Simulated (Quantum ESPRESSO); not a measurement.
Worked example: self-consistent single point of LiI (Fm-3m, 2 atoms in the cell) in Quantum ESPRESSO.

Method: PBE, PseudoDojo standard norm-conserving (PBE) pseudopotentials (plane waves; Quantum ESPRESSO).

```
LiI
1.0
    0.00000     2.98179     2.98179
    2.98179     0.00000     2.98179
    2.98179     2.98179     0.00000
Li I
1 1
Direct
  0.00000   0.00000   0.00000
  0.50000   0.50000   0.50000
```

Reference input (self-consistent single point, DFT, PBE, plane waves, PseudoDojo standard norm-conserving (PBE) pseudopotentials): ecutwfc = 75 Ry; occupations = smearing; smearing = fd; degauss = 0.0036749 Ry; potentials = {Li: Li.upf, I: I.upf}; K_POINTS = automatic 8 8 8 0 0 0; conv_thr = 1e-10 Ry; mixing_beta = 0.4. This run's input differs from it in these lines:

```diff
@@ -31,3 +31,3 @@
 K_POINTS automatic
-8 8 8  0 0 0
+5 5 5  0 0 0
```

Output (repeated stretches shortened):

```
     Self-consistent Calculation

     iteration #  1     ecut=    75.00 Ry     beta= 0.40

     Threshold (ethr) on eigenvalues was too large:
     Diagonalizing with lowered threshold

     total energy              =     -40.46036881 Ry
     estimated scf accuracy    <       0.00528011 Ry

     iteration #  2     ecut=    75.00 Ry     beta= 0.40

     total energy              =     -40.46093293 Ry
     estimated scf accuracy    <       0.00114906 Ry

     iteration #  3     ecut=    75.00 Ry     beta= 0.40

     total energy              =     -40.46111486 Ry
     estimated scf accuracy    <       0.00010016 Ry

   [... 3 blocks of this kind left out ...]

     iteration #  7     ecut=    75.00 Ry     beta= 0.40

     total energy              =     -40.46113325 Ry
     estimated scf accuracy    <          9.1E-10 Ry

     iteration #  8     ecut=    75.00 Ry     beta= 0.40
     End of self-consistent calculation

     the Fermi energy is     4.6226 ev

!    total energy              =     -40.46113325 Ry
     estimated scf accuracy    <          3.0E-11 Ry
     smearing contrib. (-TS)   =       0.00000000 Ry
     internal energy E=F+TS    =     -40.46113325 Ry

     convergence has been achieved in   8 iterations

     Forces acting on atoms (cartesian axes, Ry/au):

     atom    1 type  1   force =    -0.00000000   -0.00000000   -0.00000000
     atom    2 type  2   force =    -0.00000000   -0.00000000    0.00000000

     Total force =     0.000000     Total SCF correction =     0.000000

          total   stress  (Ry/bohr**3)                   (kbar)     P=        6.25
   0.00004251   0.00000000   0.00000000            6.25        0.00        0.00
   0.00000000   0.00004251   0.00000000            0.00        6.25        0.00
   0.00000000   0.00000000   0.00004251            0.00        0.00        6.25

   JOB DONE.
```

The run converged in 8 iterations. Against the reference run the free energy goes up by 1.7 meV/atom, the pressure hardly changes (0.58 to 0.63 GPa) and the gap on the mesh moves little (4.354 to 4.356 eV).

The starting cell comes from a database of computed structures (which also holds hypothetical and non-ambient phases and stackings), without a prior relaxation at this level. Its lattice was rescaled by a random factor within 2.5 % of one. Spin-orbit coupling is off.
